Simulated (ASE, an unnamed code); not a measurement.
One thermal frame of Al, cell Al108, first heated far above this temperature, then brought to it, below the measured melting point of 933 K (tabulated, unchecked) (supercooled) [in the CHGNet run: it was liquid; mean temperature 833 K (target 840 K); density 2.35 g/cm³, volume +15 % from the start crystal's], 840 K, computed in the unnamed code (plane waves, PAW) at several levels on the same positions and k-sampling (one point, (1/4, 1/4, 1/4)); no spin polarisation or spin-orbit coupling.

The frame comes from MD with CHGNet (ASE). The base level is PBE (cutoff 420 eV), whose static pressure on this k-sampling is -0.3 GPa. On the run's last frame a denser k-mesh moved the forces by 0.051 eV/Å rms, the static pressure by -0.01 GPa and the free energy by -6 meV/atom, which is about how far such values are converged. That check is the base level's. Differences between levels on one k-sampling err less than the absolute values. Cutoffs of the other levels: 500 eV for r2SCAN, the files' default (420 eV for most) otherwise. Volume per atom 19.07 Å³.

```
level   static pressure less the base's (GPa)  rms force change from the base (eV/Å)                                     cost
------  -------------------------------------  -------------------------------------  ---------------------------------------
PBE                                         0                                      0                                   (base)
r2SCAN                                   -1.8                                   0.04  about 2.9 core-minutes (a rough figure)
```

The unnamed code is a first-principles code.
